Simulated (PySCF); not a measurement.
Gas-phase reaction: 2 SiCl₂ + 3 H₂ + C₄H₆ (butadiene) → 2 (CH₃)₂SiCl₂

Computed with PySCF and rigid-rotor harmonic-oscillator thermochemistry at 1 bar. † marks an energy on the PBE0/def2-TZVP geometry and frequencies; other levels use their own. All species are closed-shell singlets. The harmonic model lacks anharmonicity and excited electronic states, which grow with temperature; levels with a mode under 35 cm⁻¹ are left out. Internal rotation in C₄H₆ (butadiene), (CH₃)₂SiCl₂ is treated as a harmonic vibration of one conformer, which makes the entropy rough.

ΔH° and ΔS° at 298 K: BLYP/def2-TZVP† -553 kJ, -512 J/K; HF/def2-TZVP† -702 kJ, -512 J/K; M06-2X/def2-TZVP† -703 kJ, -512 J/K; PBE/def2-SVP -678 kJ, -511 J/K; PBE0/def2-SVP† -754 kJ, -512 J/K; r2SCAN/def2-TZVP† -741 kJ, -512 J/K.

### Question
With the heat capacities included, give log10 K (1 bar) at 600, 1000, 1200, 1400, 1600 K from BLYP/def2-TZVP†, HF/def2-TZVP†, M06-2X/def2-TZVP†, PBE/def2-SVP, PBE0/def2-SVP†, r2SCAN/def2-TZVP†.

### Answer
```json
[
 {"T (K)": "600", "BLYP/def2-TZVP†": "21.2", "HF/def2-TZVP†": "34.2", "M06-2X/def2-TZVP†": "34.3", "PBE/def2-SVP": "32.2", "PBE0/def2-SVP†": "38.7", "r2SCAN/def2-TZVP†": "37.6"},
 {"T (K)": "1000", "BLYP/def2-TZVP†": "1.9", "HF/def2-TZVP†": "9.7", "M06-2X/def2-TZVP†": "9.8", "PBE/def2-SVP": "8.6", "PBE0/def2-SVP†": "12.4", "r2SCAN/def2-TZVP†": "11.7"},
 {"T (K)": "1200", "BLYP/def2-TZVP†": "-2.8", "HF/def2-TZVP†": "3.6", "M06-2X/def2-TZVP†": "3.7", "PBE/def2-SVP": "2.7", "PBE0/def2-SVP†": "5.9", "r2SCAN/def2-TZVP†": "5.4"},
 {"T (K)": "1400", "BLYP/def2-TZVP†": "-6.2", "HF/def2-TZVP†": "-0.6", "M06-2X/def2-TZVP†": "-0.6", "PBE/def2-SVP": "-1.4", "PBE0/def2-SVP†": "1.3", "r2SCAN/def2-TZVP†": "0.8"},
 {"T (K)": "1600", "BLYP/def2-TZVP†": "-8.7", "HF/def2-TZVP†": "-3.8", "M06-2X/def2-TZVP†": "-3.8", "PBE/def2-SVP": "-4.4", "PBE0/def2-SVP†": "-2.1", "r2SCAN/def2-TZVP†": "-2.5"}
]
```
